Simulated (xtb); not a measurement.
Al(AsH2)(H)(OMe) (CH₆AlAsO), SMILES C[O][AlH][AsH2]. All values are semi-empirical tight-binding results from xtb (GFN2-xTB unless named), good for trends rather than for accurate numbers. Geometry: GFN2-xTB. The structure was generated by enumeration; whether it is a known compound was not checked. One conformer was computed; it need not be the lowest.

Optimised geometry:

```xyz
10

Al    -1.0141    -0.1643     0.1412
As     0.9600     1.1838     0.3900
H      1.3739     0.0789     1.3465
H      0.2399     1.8626     1.5316
H     -2.3871     0.1638     0.7860
O     -0.9925    -1.5949    -0.6853
C     -1.0797    -2.8114    -1.3709
H     -1.0408    -2.6341    -2.4476
H     -0.2467    -3.4585    -1.0871
H     -2.0180    -3.3126    -1.1279
```

A frequency run showed that this geometry is not a minimum.

For metal compounds this method's bond lengths and energies can be far off.

```json
{
  "orbital_gap": "3.68 eV"
}
```

Computed atomic charges and the Wiberg bond orders between heavy atoms:
charges (e) Al1 0.34, As2 0.06, H3 -0.02, H4 -0.02, H5 -0.17, O6 -0.35, C7 0.05, H8 0.04, H9 0.04, H10 0.04. Bond orders Al1–As2 1.09, Al1–O6 1.35, O6–C7 0.97.
